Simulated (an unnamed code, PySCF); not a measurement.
Series Al-XY, Y = fluoro, computed as singlets and as triplets. All species are isolated molecules in the gas phase. One relaxed conformer stands for each flexible species; it need not be the lowest. Strings in code marks are SMILES.

Quantity: adiabatic spin-state energy, in kJ/mol. HF references are unrestricted for open shells and restricted for singlets. The restricted reference of `[F][Al-][Cl]`, `[F][Al-][SH]` and `[F][AlH-]` is unstable towards unrestricted orbitals. Levels without diffuse functions put anions too high.

Level 1: frozen-core CCSD(T)/aug-cc-pVQZ // PBE0-D3(BJ)/def2-TZVPD (unnamed code)
Level 2: B3LYP/aug-cc-pVTZ // PBE0-D3(BJ)/def2-TZVPD (unnamed code)
Level 3: PBE-D3(BJ)/def2-TZVPD // PBE0-D3(BJ)/def2-TZVPD (PySCF)
Level 4: HF/6-31G* // PBE0-D3(BJ)/def2-TZVPD (PySCF)

```json
[
 {"species": "`[F][Al-][Cl]`: multiplicity 3 minus multiplicity 1", "level 1": "___", "level 2": "190.2", "level 3": "188.9", "level 4": "140.0"},
 {"species": "`[F][AlH-]`: multiplicity 3 minus multiplicity 1", "level 1": "103.5", "level 2": "102.4", "level 3": "___", "level 4": "___"},
 {"species": "`[F][Al-][SH]`: multiplicity 3 minus multiplicity 1", "level 1": "167.9", "level 2": "169.7", "level 3": "162.2", "level 4": "119.2"}
]
```

**Question.** Complete the blanks.

**Answer.** 
- `[F][Al-][Cl]`: multiplicity 3 minus multiplicity 1, level 1: 187.3
- `[F][AlH-]`: multiplicity 3 minus multiplicity 1, level 3: 106.4
- `[F][AlH-]`: multiplicity 3 minus multiplicity 1, level 4: 59.4
